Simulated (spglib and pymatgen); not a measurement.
# PrMg₂ in Fd-3m

Space group Fd-3m, origin choice 1 (No. 227); a = 8.7008 Å, b = 8.7008 Å, c = 8.7008 Å, α = 90.00°, β = 90.00°, γ = 90.00°

```
atom  site  symmetry       x       y       z
----  ----  --------  ------  ------  ------
Pr      8a      -43m  0.0000  0.0000  0.0000
Mg     16d      .-3m  0.6250  0.6250  0.6250
```

The cell is strained by +2 % along [110]; perpendicular directions and fractional coordinates are kept.

**Question.** Which space group has the crystal after this change?

**Answer.** Orthorhombic, point group mmm (order 8, from 48), Pearson symbol oI12. (No energy is implied.) Sites in one of the equivalent settings:

Space group Imma (No. 74); a = 6.1524 Å, b = 6.2755 Å, c = 8.7008 Å, α = β = γ = 90.00°

```tsv
atom	site	symmetry	x	y	z
Pr	4e	mm2	0.0000	0.7500	0.1250
Mg	4c	.2/m.	0.2500	0.2500	0.2500
Mg	4b	2/m..	0.0000	0.0000	0.5000
```

The structure is the DFT-relaxed one (GGA, GGA+U or r2SCAN) of Materials Project entry mp-30775. Analysis: spglib and pymatgen, 0.01 Å.
